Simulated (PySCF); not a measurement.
C₄H₁₀AlN, singlet at its GFN2-xTB optimised geometry (Å):

```
16

Al     0.0961    -0.0342     0.0000
H      1.6686    -0.0342     0.0000
C     -0.8033     1.7487     0.0000
H     -0.1019     2.5619    -0.2210
H     -1.2553     1.9976     0.9674
H     -1.6108     1.8373    -0.7368
C     -0.7503    -1.6967     0.7378
H     -1.0283    -1.5740     1.7912
H     -0.0771    -2.5619     0.7059
H     -1.6686    -2.0053     0.2242
C      1.0359    -1.9352    -3.8977
C      0.4977    -1.1850    -2.8109
N      0.0572    -0.5755    -1.9461
H      0.9408    -1.3673    -4.8230
H      0.4981    -2.8783    -3.9927
H      2.0890    -2.1379    -3.7030
```

Calculation: PBE0/def2-TZVP in PySCF. Cells within 0.4 Å of a nucleus heavier than hydrogen are left out (blank, or x).

Map of the electrostatic potential (hartree/e), clipped to [-0.08, 0.12] on the plane z = 0.0 Å:

```
|22222222222222222222222222222|
|22222222222122222222222222222|
|22222222111111222222222222222|
|22222221111111222222222222222|
|22222211111112322222222222222|
|22222211100125753222222222222|
|22222111112379994211112222222|
|22222111127999994211111222222|
|22222111269999972111111122222|
|22222111399xx9941110011112222|
|222221112799x9953210000111222|
|22222111139999999410000111222|
|22222211123899999942000011222|
|22222211124999999999600011222|
|22222211125999xx9999910011222|
|22222221125999x99999810011222|
|22222221123799999954100011222|
|22222222223799999620000112222|
|22222223589999865310001122222|
|22222224999999632211111222222|
|22222235999999532211122222222|
|22222234799656643222222222223|
|22222223343224543222222222333|
|22222222222123333222222233333|
|22222222222222333333333333333|
|22222222222222233333333333333|
|32222222222222233333333333333|
|33322222222222233333333333333|
|33332222222223333333333333333|
```
Scale: ten equal steps from -0.057 (start of '0') to 0.120 (end of '9'), in the order '0123456789'; x runs from -5.00 to 5.00, y from -5.00 (bottom) to 5.00 (top).
